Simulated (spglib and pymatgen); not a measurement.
Space group Pnma (No. 62); a = 9.301 Å, b = 8.501 Å, c = 4.929 Å, α = β = γ = 90.00°

```
atom  site  symmetry       x       y       z
----  ----  --------  ------  ------  ------
Ir      4c       .m.  0.1271  0.7500  0.4099
F       8d         1  0.0128  0.5956  0.2525
F       8d         1  0.2587  0.0953  0.0659
F       4c       .m.  0.4904  0.2500  0.2148
F       4c       .m.  0.2447  0.7500  0.1045
```

**Question.** Decompose the zone-centre vibrations into irreducible representations and say which are IR or Raman active.

**Answer.** Point group mmm, 28 atoms in the primitive cell, 84 modes. Γ = 12Ag + 9B1g + 12B2g + 9B3g + 9Au + 12B1u + 9B2u + 12B3u. Acoustic: B1u + B2u + B3u. IR active: 11B1u + 8B2u + 11B3u. Raman active: 12Ag + 9B1g + 12B2g + 9B3g. Silent: 9Au. (Labels as in phonopy's character tables, standard setting.)

Coordinates from mp-560553 of the Materials Project (computed, not measured). Analysis: spglib and pymatgen, 0.01 Å.
